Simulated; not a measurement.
DFT, PBE, plane waves, the program's default PAW files, spin-polarised: FeGe, atoms displaced (from the phase in space group 198, mp-21255) (Fe4Ge4), 8 atoms, spin-polarised from a ferromagnetic start (4 μB on Fe). Basis and mesh were picked for this test and aren't claimed converged.

```yaml
cell: 4.72, 4.72, 4.72 Å; 90, 90, 90°
distance_to_the_nearest_atom: 2.33 to 2.40 Å
task: single point
k mesh: 4×4×4
hamiltonian.xc: pbe
kind_of_files: paw
scf.occupations.method: fermi_dirac
scf.occupations.width: 0.05 eV
output.forces: true
magnetization.spin_polarized: true
binding of workers (--pin): off
k-point pools (--kpoint-pools): 1
memory maximum (--max-ram): 8GiB
accuracy: medium (default)
basis.precision: auto (default)
basis.xc_grid: 2 (default)
scf.eigensolver.kind: auto (default)
scf.convergence.dr2_threshold: 1e-07 (default)
scf.lower_state_search: light (default)
k-points after symmetry (for each spin): 36
bands_at_the_start: 82
electrons: 120
plane waves at Γ: 2103
cutoff (eV): 420
FFT grid: 32×32×32
symmetry_operations: 1
```

One run each.

All on 4 threads. Base settings, kept where nothing else is said: scf.mixing.algorithm = auto (default), scf.mixing.preconditioner = auto (default), scf.algorithm = auto (default) (scf.mixing.beta, scf.mixing.ndim, scf.mixing.q_tf, scf.mixing.beta_mag not set). The settings tried:
- scf.mixing.algorithm = anderson, scf.mixing.ndim = 16
- scf.mixing.preconditioner = ldos
- scf.mixing.preconditioner = resta
- scf.mixing.preconditioner = kerker_dos
- scf.mixing.algorithm = broyden, scf.mixing.beta = 1
- scf.mixing.preconditioner = local_kerker
- scf.mixing.algorithm = broyden
- scf.mixing.preconditioner = none
- scf.mixing.algorithm = broyden, scf.mixing.beta = 0.3
- scf.mixing.algorithm = anderson, scf.mixing.ndim = 4
- scf.mixing.algorithm = broyden, scf.mixing.preconditioner = none
- scf.mixing.ndim = 16
- scf.mixing.algorithm = msr1
- scf.mixing.algorithm = broyden, scf.mixing.beta = 0.1
- scf.mixing.algorithm = broyden, scf.mixing.beta_mag = 0.3
- scf.mixing.algorithm = broyden, scf.mixing.preconditioner = kerker, scf.mixing.q_tf = 1.5 1/Å
- scf.mixing.ndim = 4
- the base settings
- scf.mixing.algorithm = broyden, scf.mixing.preconditioner = kerker
- scf.mixing.algorithm = broyden, scf.mixing.beta_mag = 2
- scf.algorithm = direct_min
- scf.mixing.algorithm = anderson
- scf.mixing.algorithm = broyden, scf.mixing.preconditioner = kerker, scf.mixing.q_tf = 0.5 1/Å
- scf.mixing.algorithm = broyden, scf.mixing.beta = 0.7
- scf.mixing.preconditioner = kerker
- scf.mixing.algorithm = anderson, scf.mixing.ndim = 1

Task: Predict which of these converge in the fewest SCF iterations (all cycles of the run, searches included).

Result: Fewest SCF iterations (all cycles of the run, searches included), with those close behind: scf.algorithm = direct_min (12); scf.mixing.preconditioner = ldos (14). Most among those that reach the base run's result: scf.mixing.algorithm = anderson, scf.mixing.ndim = 1 (45). All converged.

| setting | SCF iterations (all cycles of the run, searches included) | applications of H to a band | end |
|---|---|---|---|
| scf.algorithm = direct_min | 12 | 1063196 | converged |
| scf.mixing.preconditioner = ldos | 14 | 162064 | converged |
| scf.mixing.preconditioner = local_kerker | 16 | 188109 | converged |
| scf.mixing.algorithm = broyden, scf.mixing.preconditioner = kerker, scf.mixing.q_tf = 1.5 1/Å | 16 | 180987 | converged |
| the base settings | 19 | 210293 | converged |
| scf.mixing.algorithm = msr1 | 19 | 210293 | converged |
| scf.mixing.preconditioner = kerker | 19 | 210293 | converged |
| scf.mixing.preconditioner = kerker_dos | 19 | 209031 | converged |
| scf.mixing.ndim = 16 | 19 | 210239 | converged |
| scf.mixing.algorithm = broyden, scf.mixing.beta_mag = 0.3 | 19 | 182263 | converged |
| scf.mixing.preconditioner = none | 20 | 213572 | converged |
| scf.mixing.preconditioner = resta | 20 | 213572 | converged |
| scf.mixing.algorithm = broyden, scf.mixing.preconditioner = none | 20 | 219200 | converged |
| scf.mixing.algorithm = broyden, scf.mixing.beta = 0.7 | 20 | 223116 | converged |
| scf.mixing.ndim = 4 | 20 | 221418 | converged |
| scf.mixing.algorithm = broyden, scf.mixing.preconditioner = kerker, scf.mixing.q_tf = 0.5 1/Å | 20 | 224743 | converged |
| scf.mixing.algorithm = broyden | 22 | 232515 | converged |
| scf.mixing.algorithm = anderson | 22 | 231495 | converged |
| scf.mixing.algorithm = broyden, scf.mixing.preconditioner = kerker | 22 | 232515 | converged |
| scf.mixing.algorithm = broyden, scf.mixing.beta = 0.3 | 22 | 232515 | converged |
| scf.mixing.algorithm = broyden, scf.mixing.beta = 1 | 22 | 245847 | converged |
| scf.mixing.algorithm = anderson, scf.mixing.ndim = 4 | 22 | 228189 | converged |
| scf.mixing.algorithm = anderson, scf.mixing.ndim = 16 | 22 | 233015 | converged |
| scf.mixing.algorithm = broyden, scf.mixing.beta_mag = 2 | 26 | 289738 | converged |
| scf.mixing.algorithm = broyden, scf.mixing.beta = 0.1 | 33 | 338628 | converged |
| scf.mixing.algorithm = anderson, scf.mixing.ndim = 1 | 45 | 303509 | converged |

An iteration's cost differs between solvers, so these counts don't give the time.

Keys are those of the program.
